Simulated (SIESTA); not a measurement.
Band structure of BC7 (P1, 8 atoms in the cell).

```
CELL_PARAMETERS angstrom
      2.53582     0.00000     0.00000
     -1.26791     2.19609     0.00000
      0.00000     0.00000     8.52227
ATOMIC_POSITIONS crystal
  B  0.00397 0.99657 0.32215
  C  0.00285 0.00148 0.51108
  C  0.33352 0.65932 0.99752
  C  0.34313 0.67500 0.81952
  C  0.66444 0.33841 0.75349
  C  0.64238 0.31644 0.57265
  C  0.67394 0.32819 0.06597
  C  0.66910 0.35126 0.24009
```

Method: GGA PBEsol, numerical atomic orbitals DZP, PseudoDojo PBEsol standard norm-conserving potentials (rewritten from UPF to PSML) (SIESTA 5.4.2).

Settings: XC.functional = GGA; XC.authors = PBEsol; potentials = PseudoDojo PBEsol standard; PAO.BasisSize = DZP; PAO.EnergyShift = 0.005 Ry; MeshCutoff = 400 Ry; kgrid.MonkhorstPack = 10 10 3; OccupationFunction = MP; OccupationMPOrder = 0; ElectronicTemperature = 0.2 eV; MaxSCFIterations = 150; SCF.Mixer.Method = Pulay; SCF.Mixer.Weight = 0.2; SCF.Mixer.History = 8.

The starting cell comes from a database of computed structures (which also holds hypothetical and non-ambient phases and stackings), without a prior relaxation at this level. Its atoms were displaced at random from the sites of space group no. 156. Values carry the incompleteness of an atom-centred basis.

Levels in eV from the Fermi level, bands 13 to 18:
```json
[
 {"point": "Γ", "13": "0.26", "14": "0.35", "15": "2.27", "16": "2.90", "17": "6.03", "18": "6.13"},
 {"point": "M", "13": "-3.86", "14": "-2.90", "15": "-2.34", "16": "-0.32", "17": "5.41", "18": "5.93"},
 {"point": "K", "13": "-5.35", "14": "-4.67", "15": "-3.44", "16": "-3.18", "17": "6.33", "18": "6.55"},
 {"point": "A", "13": "0.17", "14": "0.60", "15": "2.04", "16": "2.72", "17": "6.40", "18": "6.57"},
 {"point": "L", "13": "-3.95", "14": "-2.98", "15": "-2.59", "16": "-0.50", "17": "5.47", "18": "6.63"},
 {"point": "H", "13": "-4.66", "14": "-4.50", "15": "-3.98", "16": "-2.78", "17": "5.67", "18": "5.77"}
]
```

Bands cross the Fermi level along this path, so the cell is metallic at this level.

Higher empty bands are left out: an atom-centred basis made for the valence describes them poorly.
